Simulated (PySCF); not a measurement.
Computed IR spectrum (relative IR intensity) of a molecule C₂H₅FOSi. The structure is a stationary point at PBE0-D3(BJ)/def2-SVP. The values are those of a single conformer. Computed with PBE0-D3(BJ)/def2-SVP (PySCF). Frequencies are harmonic and unscaled.

Lines under 2 % of the strongest are left out, and lines within 2 cm⁻¹ are merged.

ν (cm⁻¹): 220 (w), 303 (w), 342 (m), 414 (w), 539 (m), 675 (w), 782 (w), 831 (w), 881 (vs), 894 (m), 955 (s), 1010 (w), 1014 (w), 1046 (w), 1417 (w), 1686 (w), 2311 (m), 3143 (vw), 3930 (m) (against the strongest line: vs over 80 %, s over 45 %, m over 15 %, w over 4 %, vw less)

Q: Which structure fits?
(A) O=C[C@H](F)[SiH3]
(B) C=C[SiH](O)F
(C) F[Si@H]1CCO1
(D) O=C[SiH2]CF

A: B, C=C[SiH](O)F
